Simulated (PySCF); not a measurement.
B3LYP has the VWN-RPA correlation part, as in Gaussian. 

Cartesian coordinates (Å):
SMILES: [SiH3][Ga][SiH3]
```xyz
9

Si    -2.0755    -0.4697     0.6781
Ga     0.1786    -0.0514     1.5957
Si     2.0775     0.5001     0.1170
H     -2.4793     0.5606    -0.3157
H     -3.1134    -0.5144     1.7382
H     -2.0638    -1.7929    -0.0041
H      1.7121     1.4504    -0.9673
H      2.5470    -0.7642    -0.5139
H      3.2168     1.0816     0.8704
```
Charge 0, spin multiplicity 2.

### Question
Predict the dipole moment, total energy and highest occupied spin orbital from B3LYP-D3(BJ)/def2-TZVP (PySCF).

### Answer

```json
{
  "dipole_moment": "0.51 D",
  "total_energy": "-68233.43 eV",
  "highest_occupied_spin_orbital": "-5.13 eV"
}
```
